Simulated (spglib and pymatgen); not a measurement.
**TmMgPd: a form to analyse**

A powder of TmMgPd is hexagonal.

Simulated powder pattern, Cu Kα, λ = 1.54184 Å (kinematic, ideal powder, no thermal factors, no anomalous dispersion; the 18 strongest lines at most, above 1 %, up to 2θ = 90°):

```json
[
 {"2θ (°)": "14.02", "I/Imax (%)": "12"},
 {"2θ (°)": "21.85", "I/Imax (%)": "18"},
 {"2θ (°)": "24.41", "I/Imax (%)": "37"},
 {"2θ (°)": "28.25", "I/Imax (%)": "25"},
 {"2θ (°)": "32.98", "I/Imax (%)": "94"},
 {"2θ (°)": "36.00", "I/Imax (%)": "100"},
 {"2θ (°)": "37.67", "I/Imax (%)": "24"},
 {"2θ (°)": "42.95", "I/Imax (%)": "29"},
 {"2θ (°)": "43.97", "I/Imax (%)": "25"},
 {"2θ (°)": "44.54", "I/Imax (%)": "24"},
 {"2θ (°)": "52.21", "I/Imax (%)": "22"},
 {"2θ (°)": "57.25", "I/Imax (%)": "27"},
 {"2θ (°)": "59.72", "I/Imax (%)": "13"},
 {"2θ (°)": "63.60", "I/Imax (%)": "18"},
 {"2θ (°)": "68.76", "I/Imax (%)": "23"},
 {"2θ (°)": "71.00", "I/Imax (%)": "17"},
 {"2θ (°)": "76.44", "I/Imax (%)": "11"},
 {"2θ (°)": "79.42", "I/Imax (%)": "14"}
]
```

**Question.** Assign Miller indices and find the cell.

**Answer.** Centring P, a = b = 7.2945 Å, c = 4.0684 Å, α = β = 90.00°, γ = 120.00°. Lines: 14.02° (1 0 -1 0), 21.85° (0001), 24.41° (1 1 -2 0), 28.25° (2 0 -2 0), 32.98° (1 1 -2 1), 36.00° (2 0 -2 1), 37.67° (2 1 -3 0), 42.95° (3 0 -3 0), 43.97° (2 1 -3 1), 44.54° (0002), 52.21° (3 1 -4 0), 57.25° (3 1 -4 1), 59.72° (2 1 -3 2), 63.60° (3 0 -3 2), 68.76° (3 2 -5 1), 71.00° (3 1 -4 2), 76.44° (2 0 -2 3), 79.42° (5 0 -5 1). The structure behind the pattern has space group P-62m (No. 189); the lines alone need not fix it.

The structure is the DFT-relaxed one (GGA, GGA+U or r2SCAN) of Materials Project entry mp-1205919. Analysis: spglib and pymatgen, 0.01 Å.
